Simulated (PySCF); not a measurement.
Gas-phase reaction: Ga(CH3)3 → GaH + C3H4 (propyne) + 2 H2

Computed with PySCF and rigid-rotor harmonic-oscillator thermochemistry at 1 bar. † marks an energy on the PBE0/def2-TZVP geometry and frequencies; other levels use their own. 6-31G* has spherical d functions here. All species are closed-shell singlets. B3LYP is the form with VWN-RPA correlation. Ga: all electrons, no relativistic terms. GaH: computed as isolated molecules; such fragments, hydroxides, amides, oligomers or adducts are transient or little studied in the gas.

BLYP/def2-TZVP† gives ΔH°(298 K) = 338 kJ.

Problem. What do PBE/def2-SVP, M06-2X/def2-TZVP†, B3LYP/6-31G* give?

Solution. PBE/def2-SVP: 432 kJ; M06-2X/def2-TZVP†: 423 kJ; B3LYP/6-31G*: 389 kJ. For scale, ΔH°(298 K) is 338 kJ at this level, 424 kJ at ωB97M-V/def2-TZVP†, and runs from 338 to 514 kJ over the 18 levels computed.
